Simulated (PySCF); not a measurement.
Gas-phase reaction: BH3 = BH + H2

Computed with PySCF and rigid-rotor harmonic-oscillator thermochemistry at 1 bar. 'Table' is the NASA 1993 thermochemical table (part measured, part estimated). † marks an energy on the PBE0/def2-TZVP geometry and frequencies; other levels use their own. 6-31G* has spherical d functions here. All species are closed-shell singlets. B3LYP is the form with VWN-RPA correlation. The table's entry may be an old estimate for BH3, BH (not checked at source).

```
level               ΔH°(298 K), kJ
------------------  --------------
table                        336.0
B3LYP/6-31G*                   ___
B3LYP/def2-TZVP†             358.7
HF/def2-TZVP†                340.0
M06-2X/def2-TZVP†              ___
PBE0/def2-QZVP†                ___
PBE0/def2-TZVP               373.0
ωB97M-V/def2-TZVP†             ___
```

Some entries are withheld; supply them.


- B3LYP/6-31G*, ΔH°(298 K), kJ: 371.0
- M06-2X/def2-TZVP†, ΔH°(298 K), kJ: 357.2
- PBE0/def2-QZVP†, ΔH°(298 K), kJ: 373.2
- ωB97M-V/def2-TZVP†, ΔH°(298 K), kJ: 352.9
